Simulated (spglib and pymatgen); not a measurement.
LiBi3(BrO2)2: a form to analyse

Space group Amm2 (No. 38); a = 5.5766 Å, b = 5.5695 Å, c = 12.7365 Å, α = 90.00°, β = 90.00°, γ = 90.00°

| atom | site | symmetry | x | y | z |
|---|---|---|---|---|---|
| Li | 2b | mm2 | 0.5000 | 0.5000 | 0.7983 |
| Bi | 2a | mm2 | 0.0000 | 0.0000 | 0.8436 |
| Bi | 2a | mm2 | 0.0000 | 0.0000 | 0.1638 |
| Bi | 2b | mm2 | 0.5000 | 0.5000 | 0.1605 |
| Br | 2a | mm2 | 0.0000 | 0.0000 | 0.5061 |
| Br | 2b | mm2 | 0.5000 | 0.5000 | 0.5161 |
| O | 8f | 1 | 0.2477 | 0.2532 | 0.2529 |

Compute the powder pattern for Mo Kα radiation (λ = 0.71073 Å).

Simulated powder pattern, Mo Kα, λ = 0.71073 Å (kinematic, ideal powder, no thermal factors, no anomalous dispersion; the 30 strongest lines at most, above 1 %, up to 2θ = 45°):

```
2θ (°)  I/Imax (%)    hkl
------  ----------  -----
6.40            17  (002)
7.31           7.6  (100)
7.99            12  (011)
9.72           9.4  (102)
10.83           17  (111)
12.08          5.1  (013)
14.13          100  (113)
14.64           20  (200)
14.66           20  (020)
16.70          4.0  (211)
17.62          4.5  (122)
19.12          4.4  (115)
19.27          8.8  (006)
20.78           22  (220)
24.29           13  (206)
24.30           13  (026)
24.85          4.0  (117)
25.21           22  (313)
25.23           22  (133)
28.49           12  (226)
30.95          9.7  (119)
32.90          9.9  (333)
33.12          4.4  (420)
33.15          4.4  (240)
37.57          5.3  (319)
37.58          5.3  (139)
38.61          6.1  (426)
38.63          6.1  (246)
39.21          5.7  (513)
39.26          5.6  (153)
```

The structure is the DFT-relaxed one (GGA, GGA+U or r2SCAN) of Materials Project entry mp-1222483. Analysis: spglib and pymatgen, 0.01 Å.
